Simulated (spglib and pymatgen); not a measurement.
```cif
data_B16Co4Sc4
_chemical_formula_sum 'Sc4 Co4 B16'
_space_group_name_H-M_alt 'Pbam'
_space_group_IT_number 55
_space_group_name_Hall '-P 2 2ab'
_cell_length_a 5.76906
_cell_length_b 11.13366
_cell_length_c 3.21621
_cell_angle_alpha 90.000
_cell_angle_beta 90.000
_cell_angle_gamma 90.000
loop_
_space_group_symop_operation_xyz
  'x, y, z'
  '-x, -y, -z'
  '-x, -y, z'
  'x, y, -z'
  'x+1/2, -y+1/2, -z'
  '-x+1/2, y+1/2, z'
  '-x+1/2, y+1/2, -z'
  'x+1/2, -y+1/2, z'
loop_
_atom_site_label
_atom_site_type_symbol
_atom_site_symmetry_multiplicity
_atom_site_Wyckoff_symbol
_atom_site_fract_x
_atom_site_fract_y
_atom_site_fract_z
_atom_site_occupancy
Sc1 Sc 4 g 0.13040 0.14954 0.00000 1
Co1 Co 4 g 0.13577 0.41001 0.00000 1
B1 B 4 h 0.28917 0.31387 0.50000 1
B2 B 4 h 0.36508 0.46895 0.50000 1
B3 B 4 h 0.38668 0.04817 0.50000 1
B4 B 4 h 0.47841 0.19411 0.50000 1
```

Task: List the strongest reflections for Cu Kα radiation (λ = 1.54184 Å).

Result: Simulated powder pattern, Cu Kα, λ = 1.54184 Å (kinematic, ideal powder, no thermal factors, no anomalous dispersion; the 30 strongest lines at most, above 1 %, up to 2θ = 90°):

```json
[
 {"2θ (°)": "15.92", "I/Imax (%)": "13", "hkl": "(020)"},
 {"2θ (°)": "17.31", "I/Imax (%)": "34", "hkl": "(110)"},
 {"2θ (°)": "22.19", "I/Imax (%)": "12", "hkl": "(120)"},
 {"2θ (°)": "27.74", "I/Imax (%)": "73", "hkl": "(001)"},
 {"2θ (°)": "28.60", "I/Imax (%)": "8.3", "hkl": "(130)"},
 {"2θ (°)": "32.05", "I/Imax (%)": "68", "hkl": "(210)"},
 {"2θ (°)": "32.16", "I/Imax (%)": "42", "hkl": "(040)"},
 {"2θ (°)": "35.82", "I/Imax (%)": "32", "hkl": "(140)"},
 {"2θ (°)": "39.57", "I/Imax (%)": "48", "hkl": "(230)"},
 {"2θ (°)": "40.26", "I/Imax (%)": "17", "hkl": "(131)"},
 {"2θ (°)": "42.89", "I/Imax (%)": "100", "hkl": "(211)"},
 {"2θ (°)": "42.97", "I/Imax (%)": "59", "hkl": "(041)"},
 {"2θ (°)": "43.57", "I/Imax (%)": "10.0", "hkl": "(150)"},
 {"2θ (°)": "45.90", "I/Imax (%)": "51", "hkl": "(141)"},
 {"2θ (°)": "49.01", "I/Imax (%)": "75", "hkl": "(231)"},
 {"2θ (°)": "52.44", "I/Imax (%)": "15", "hkl": "(151)"},
 {"2θ (°)": "57.29", "I/Imax (%)": "30", "hkl": "(002)"},
 {"2θ (°)": "60.37", "I/Imax (%)": "11", "hkl": "(170)"},
 {"2θ (°)": "63.97", "I/Imax (%)": "9.0", "hkl": "(350)"},
 {"2θ (°)": "64.62", "I/Imax (%)": "13", "hkl": "(400)"},
 {"2θ (°)": "67.18", "I/Imax (%)": "14", "hkl": "(212)"},
 {"2θ (°)": "67.24", "I/Imax (%)": "8.7", "hkl": "(042)"},
 {"2θ (°)": "67.70", "I/Imax (%)": "9.1", "hkl": "(171)"},
 {"2θ (°)": "69.44", "I/Imax (%)": "8.1", "hkl": "(142)"},
 {"2θ (°)": "69.48", "I/Imax (%)": "9.3", "hkl": "(180)"},
 {"2θ (°)": "71.72", "I/Imax (%)": "16", "hkl": "(401)"},
 {"2θ (°)": "71.87", "I/Imax (%)": "14", "hkl": "(232)"},
 {"2θ (°)": "76.37", "I/Imax (%)": "16", "hkl": "(181)"},
 {"2θ (°)": "80.78", "I/Imax (%)": "14", "hkl": "(441)"},
 {"2θ (°)": "84.62", "I/Imax (%)": "9.7", "hkl": "(371)"}
]
```

Coordinates from mp-1191630 of the Materials Project (computed, not measured). (spglib and pymatgen; tolerance 0.01 Å.)
